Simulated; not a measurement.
Output of an unnamed-code run (abridged):

```
WARN dft: RAYON_NUM_THREADS=1 ignored (pool sized by the plan → 1); use --threads N
Pseudopotentials: kind: paw
Pseudopotential: Hg, paw, valence charge 20
Pseudopotential: H, paw, valence charge 1
Pseudopotential: S, paw, valence charge 6
Pseudopotential: O, paw, valence charge 6
Crystal: 40 atoms, lattice volume = 484.261 Å³
Basis set: ecut = 420 eV, 9475 PW (Γ), exchange–correlation on 80×80×200 points (8 copies of the dense FFT grid, shifted against one another)
Bands: 182, of which v1, the nominal top of the filled ones, is band 142 counted from 1 (141 counted from 0)
Symmetry: 1 space group operations
Space group: P1 (ITA 1), of the structure as read, at distance tolerance 7.9e-5 Å
k-points: 10 of 18 (time reversal used)
PAW frozen core: Hg, regenerated for the run's functional, and the local potential with it
PAW frozen core: S, regenerated for the run's functional, and the local potential with it
PAW frozen core: O, regenerated for the run's functional, and the local potential with it
Initial density: superposition of atomic densities (neutral atoms: chi_scale 0, normalization atom), corrected by the library's trained network
Initial wavefunctions: pseudopotential atomic-orbital guess
Eigensolver: davidson
Functional: x = pbesol(κ = 0.804, μ = 0.12345679012345678), c = pbesol(β = 0.046)
SCF iter   1: F=—  HF=-97995.846096 eV  |F-HF|=—  |Δ(HF+E_count)|=         —  Δρ=1.19e-2  dr2=5.51e-1  ethr=1.77e-3  ⟨swp⟩=5.6  Hψ=7839  notcnv=0  defer=131
all-band conjugate gradients solve this SCF's bands
preconditioner: auto → Resta (q_TF=auto, 2.496 Å⁻¹)
SCF iter   2: F=—  HF=-97995.692507 eV  |F-HF|=—  |Δ(HF+E_count)|=   1.54e-1  Δρ=2.87e-3  dr2=3.46e-2  ethr=1.94e-4  ⟨swp⟩=2.8  Hψ=3199  notcnv=0  defer=340
SCF iter   3: F=—  HF=-97995.692652 eV  |F-HF|=—  |Δ(HF+E_count)|=   1.45e-4  Δρ=1.34e-3  dr2=9.57e-3  ethr=1.22e-5  ⟨swp⟩=2.0  Hψ=2568  notcnv=0  defer=340
SCF iter   4: F=—  HF=-97995.692623 eV  |F-HF|=—  |Δ(HF+E_count)|=   2.88e-5  Δρ=6.47e-4  dr2=2.01e-3  ethr=3.37e-6  ⟨swp⟩=2.0  Hψ=2488  notcnv=0  defer=340
SCF iter   5: F=—  HF=-97995.692462 eV  |F-HF|=—  |Δ(HF+E_count)|=   1.61e-4  Δρ=2.19e-4  dr2=2.25e-4  ethr=7.06e-7  ⟨swp⟩=2.0  Hψ=2560  notcnv=0  defer=340
SCF iter   6: F=—  HF=-97995.692578 eV  |F-HF|=—  |Δ(HF+E_count)|=   1.16e-4  Δρ=1.01e-4  dr2=4.71e-5  ethr=7.92e-8  ⟨swp⟩=2.0  Hψ=2500  notcnv=0  defer=340
SCF iter   7: F=—  HF=-97995.691396 eV  |F-HF|=—  |Δ(HF+E_count)|=   1.18e-3  Δρ=4.54e-5  dr2=9.11e-6  ethr=1.66e-8  ⟨swp⟩=2.0  Hψ=2580  notcnv=0  defer=340
SCF iter   8: F=—  HF=-97995.691399 eV  |F-HF|=—  |Δ(HF+E_count)|=   2.42e-6  Δρ=1.12e-5  dr2=6.66e-7  ethr=3.21e-9  ⟨swp⟩=2.0  Hψ=2580  notcnv=0  defer=340
SCF iter   9: F=—  HF=-97995.691399 eV  |F-HF|=—  |Δ(HF+E_count)|=   7.15e-7  Δρ=8.78e-6  dr2=3.12e-7  ethr=3.52e-11  ⟨swp⟩=11.7  Hψ=9278  notcnv=0
SCF iter  10: F=-97995.691399 eV  HF=-97995.691399 eV  |F-HF|=1.57e-8  |Δ(HF+E_count)|=   5.62e-9  Δρ=2.39e-6  dr2=2.55e-8  ethr=3.52e-11  ⟨swp⟩=3.0  Hψ=6069  notcnv=0
SCF 1 converged in 10 iterations: F = -97995.691399 eV  dr2 = 2.55e-8
SCF converged after 10 iterations
Free energy (F): -97995.691399 eV
Harris-Foulkes:  -97995.691399 eV  (|F-HF|=1.57e-8)
Internal energy: -97995.691399 eV  (E = F + TS)
E sigma→0 (E₀):  -97995.691399 eV
Fermi energy:    5.926674 eV
--- Per-component energies (eV) ---
  E_band       = -3707.313338
  E_kinetic    = 8017.219048
  E_local      = -28887.316094  (includes V_loc(G=0)·N_el)
  E_nonlocal   = 1658.281858
  E_hartree    = 11507.806202
  E_xc         = -3348.290351
  E_vxc        = -4037.784786  (∫ρ·V_xc dr)
  E_paw        = -64501.634598  (= ΣΔE_a)
  E_vpaw       = -3473.374299  (= ΣTr[D̂ρ^β])
  E_aug_tail   = 0.049069  (compensation charges beyond the density's cutoff)
  E_ewald      = -22444.802573
  E_core_change = 2.996039  (= ΣΔE_core)
  E_smearing   = -0.000000  (= −TS)
  E_closure    = 0.000000  (closes the sum)
  Σ components = -97995.691399   (vs F -97995.691399, Δ=0.00e0)
--- Forces (eV/Å), atoms counted from 1 ---
  atom   1  Hg    -0.08584095    -0.16483070     0.28791661
  atom   2  Hg     0.15743036     0.12848381    -0.13993253
  atom   3  Hg    -0.07310917    -0.06135116    -0.08773598
  atom   4  Hg     0.12406766    -0.49305555     0.00851407
  atom   5  Hg     0.08428273    -0.21269719     0.03331739
  atom   6  Hg     0.05778834    -0.29504575    -0.03521329
   [... 29 lines left out ...]
  atom  36  O     -0.48916134     0.36433413    -1.34393166
  atom  37  O      0.34739035     0.04292806    -0.06297199
  atom  38  O      1.09816055     0.46448579     1.37177760
  atom  39  O     -0.05233931    -2.31138278    -0.01718620
  atom  40  O     -0.49016786     0.16676190    -0.71833798
  max |Σ_I F_I| component: 2.73e-5 eV/Å
--- Stress (GPa, compression-positive) ---
       -4.141381       0.666022      -0.270235
        0.666022      -6.403877      -0.642156
       -0.270235      -0.642156      -4.380602
  P = ⅓ Tr σ = -4.9753 GPa (-49.753 kbar)
  The stress holds the Pulay correction. Without it, at fixed plane waves, as pw.x and ABINIT print it: P = -5.6281 GPa
--- Band table (eV; the first three rows and the last of 10) ---
  k-point 0: bands = ["-108.0395", "-107.8811", "-107.8199", "-107.7552", "-107.4213", "-107.2541", "-56.5981", "-56.4372", "-56.4226", "-56.4016", "-56.3743", "-56.3088", "-56.2638", "-56.2454", "-56.2069", "-56.1753", "-56.1401", "-56.1142", [...]
  k-point 1: bands = ["-108.0395", "-107.8811", "-107.8199", "-107.7552", "-107.4213", "-107.2541", "-56.5981", "-56.4372", "-56.4226", "-56.4016", "-56.3743", "-56.3088", "-56.2638", "-56.2454", "-56.2069", "-56.1753", "-56.1401", "-56.1142", [...]
  k-point 2: bands = ["-108.0395", "-107.8811", "-107.8199", "-107.7552", "-107.4213", "-107.2541", "-56.5981", "-56.4372", "-56.4226", "-56.4016", "-56.3743", "-56.3088", "-56.2638", "-56.2454", "-56.2069", "-56.1753", "-56.1401", "-56.1142", [...]
  k-point 9: bands = ["-108.0395", "-107.8811", "-107.8199", "-107.7552", "-107.4213", "-107.2541", "-56.5981", "-56.4372", "-56.4226", "-56.4016", "-56.3743", "-56.3088", "-56.2638", "-56.2454", "-56.2069", "-56.1753", "-56.1401", "-56.1142", [...]
```

The structure:

```
CELL_PARAMETERS angstrom
      3.63119    -4.55718     0.00000
      3.63119     4.55718     0.00000
     -2.31062     0.00000    14.63201
ATOMIC_POSITIONS crystal
  Hg 0.99770 0.49959 0.99865
  Hg 0.50111 0.99647 0.50063
  Hg 0.32085 0.19080 0.15184
  Hg 0.67977 0.81320 0.84951
  Hg 0.80898 0.68233 0.34843
  Hg 0.18739 0.32130 0.65048
  H  0.90259 0.27528 0.15009
  H  0.09065 0.71704 0.85072
  H  0.71769 0.09582 0.35235
  H  0.27803 0.90258 0.64770
  H  0.13886 0.67292 0.21221
  H  0.85294 0.31830 0.78556
  H  0.32380 0.85094 0.28742
  H  0.67794 0.14864 0.71298
  S  0.62477 0.80687 0.10603
  S  0.37725 0.19011 0.89223
  S  0.19263 0.37877 0.39608
  S  0.81872 0.62514 0.60457
  O  0.05965 0.38839 0.13929
  O  0.94284 0.61163 0.86152
  O  0.62029 0.94915 0.36282
  O  0.38719 0.06202 0.63759
  O  0.63463 0.05467 0.16238
  O  0.37115 0.94957 0.83824
  O  0.94281 0.36785 0.33946
  O  0.04990 0.63397 0.65995
  O  0.61939 0.62816 0.16922
  O  0.38537 0.37253 0.82988
  O  0.37047 0.38269 0.32992
  O  0.63308 0.61934 0.67059
  O  0.85115 0.84777 0.06101
  O  0.15412 0.15052 0.93856
  O  0.15014 0.15088 0.44021
  O  0.84794 0.84601 0.56074
  O  0.41306 0.75204 0.03379
  O  0.58537 0.25107 0.96703
  O  0.24623 0.58525 0.46668
  O  0.74947 0.40997 0.53244
  O  0.16039 0.83759 0.25033
  O  0.83370 0.16284 0.75086
```

**Question.** Write an input that gives this output.

**Answer.** Other spellings and defaults could give the same log, and not every line can be read from it. The input that was run (DFT, PBEsol, plane waves, default PAW files made with PBE):

Input for the unnamed code:
```yaml
crystal:
  lattice:
    - [3.631190, -4.557180, 0.000000]
    - [3.631190, 4.557180, 0.000000]
    - [-2.310625, 0.000000, 14.632011]
  atoms:
    - { symbol: Hg, position_ang: [1.808903, 2.287194, -0.019753] }
    - { symbol: Hg, position_ang: [0.650051, -2.299758, 7.325268] }
    - { symbol: Hg, position_ang: [1.507059, -0.592657, 2.221710] }
    - { symbol: Hg, position_ang: [3.458373, 0.608055, 12.430040] }
    - { symbol: Hg, position_ang: [4.610146, -0.577149, 5.098188] }
    - { symbol: Hg, position_ang: [0.344142, 0.610225, 9.517787] }
    - { symbol: H, position_ang: [3.930240, -2.858760, 2.196133] }
    - { symbol: H, position_ang: [0.967186, 2.854590, 12.447803] }
    - { symbol: H, position_ang: [2.139861, -2.833974, 5.155633] }
    - { symbol: H, position_ang: [2.790432, 2.846223, 9.477124] }
    - { symbol: H, position_ang: [2.457387, 2.433844, 3.105074] }
    - { symbol: H, position_ang: [2.437864, -2.436455, 11.494323] }
    - { symbol: H, position_ang: [3.601607, 2.402295, 4.205503] }
    - { symbol: H, position_ang: [1.354025, -2.412124, 10.432331] }
    - { symbol: S, position_ang: [4.953561, 0.829881, 1.551388] }
    - { symbol: S, position_ang: [-0.001428, -0.852826, 13.055119] }
    - { symbol: S, position_ang: [1.159678, 0.848251, 5.795374] }
    - { symbol: S, position_ang: [3.845980, -0.882193, 8.846104] }
    - { symbol: O, position_ang: [1.305061, 1.498141, 2.038093] }
    - { symbol: O, position_ang: [3.653934, -1.509397, 12.605697] }
    - { symbol: O, position_ang: [4.860607, 1.498697, 5.308728] }
    - { symbol: O, position_ang: [0.157937, -1.481835, 9.329239] }
    - { symbol: O, position_ang: [2.127781, -2.642968, 2.375961] }
    - { symbol: O, position_ang: [2.858914, 2.635973, 12.265078] }
    - { symbol: O, position_ang: [3.974918, -2.620196, 4.967041] }
    - { symbol: O, position_ang: [0.958319, 2.661712, 9.656454] }
    - { symbol: O, position_ang: [4.139076, 0.039930, 2.476102] }
    - { symbol: O, position_ang: [0.834558, -0.058519, 12.142799] }
    - { symbol: O, position_ang: [1.972567, 0.055698, 4.827349] }
    - { symbol: O, position_ang: [2.998295, -0.062629, 9.812139] }
    - { symbol: O, position_ang: [6.028110, -0.015390, 0.892714] }
    - { symbol: O, position_ang: [-1.062489, -0.016410, 13.733079] }
    - { symbol: O, position_ang: [0.075909, 0.003368, 6.441172] }
    - { symbol: O, position_ang: [4.855374, -0.008809, 8.204768] }
    - { symbol: O, position_ang: [4.152609, 1.544793, 0.494372] }
    - { symbol: O, position_ang: [0.802802, -1.523465, 14.149623] }
    - { symbol: O, position_ang: [1.940934, 1.544971, 6.828525] }
    - { symbol: O, position_ang: [2.979871, -1.547176, 7.790639] }
    - { symbol: O, position_ang: [3.045405, 3.086113, 3.662890] }
    - { symbol: O, position_ang: [1.883665, -3.057262, 10.986650] }
basis:
  ecutwfc: 420.0
kpoints:
  mp_grid: { grid: [3, 3, 2] }
hamiltonian:
  xc: pbesol
  pseudopotentials: { kind: paw }
scf:
  occupations: { method: gaussian, width: 0.05 }
output:
  forces: true
  eigenvalues: true
  stress: true
```

The starting cell comes from a database of computed structures (which also holds hypothetical and non-ambient phases and stackings), without a prior relaxation at this level. Its atoms were displaced at random from the sites of space group no. 15. Spin-orbit coupling is off. With a pressure of about -5 GPa the cell is away from its equilibrium volume at this level. Forces in this geometry exceed 1 eV/Å. The unnamed code's pressure includes its estimate of the finite-basis (Pulay) stress. Without the estimate this run gives -5.63 GPa.

The unnamed code is an electronic-structure program.
